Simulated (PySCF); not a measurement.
Gas-phase reaction: 3 CH3SiH ⇌ 3 SiH2 + C3H6 (cyclic)

Method: PySCF energies plus ideal-gas RRHO corrections (1 bar). † marks an energy on the PBE0/def2-TZVP geometry and frequencies; other levels use their own. MP2 and CCSD(T) freeze the core. 6-31G* has spherical d functions here. All species are closed-shell singlets. B3LYP is the form with VWN-RPA correlation. CH3SiH: computed as isolated molecules; such fragments, hydroxides, amides, oligomers or adducts are transient or little studied in the gas. MP2 isn't extrapolated to the basis-set limit; its ΔH°(298 K) is 206.7 kJ in def2-SVP and 233.5 kJ in def2-TZVPP. CCSD(T) isn't extrapolated to the basis-set limit; its ΔH°(298 K) is 196.0 kJ in def2-SVP and 225.0 kJ in def2-TZVPP. The harmonic model lacks anharmonicity and excited electronic states, which grow with temperature; levels with a mode under 35 cm⁻¹ are left out. Internal rotation in CH3SiH is treated as a harmonic vibration of one conformer, which makes the entropy rough.

| level | ΔE electronic, kJ | ΔH°(298 K), kJ | ΔS°(298 K), J/K | ΔG°(1400 K), kJ |
|---|---|---|---|---|
| B3LYP/6-31G* | 238 | 216 | 81 | 115 |
| B3LYP/def2-TZVP† | 243 | 223 | 76 | 131 |
| BLYP/def2-TZVP† | 241 | 221 | 76 | 129 |
| CCSD(T)/def2-TZVPP† | 245 | 225 | 76 | 133 |
| MP2/def2-TZVPP† | 253 | 233 | 76 | 142 |
| PBE/def2-TZVP† | 256 | 236 | 76 | 144 |
| PBE0/def2-SVP† | 242 | 222 | 76 | 131 |
| LDA/def2-TZVP† | 278 | 258 | 76 | 166 |
ΔH° is lowest at B3LYP/6-31G* and highest at LDA/def2-TZVP†. No reference value is set beside these.
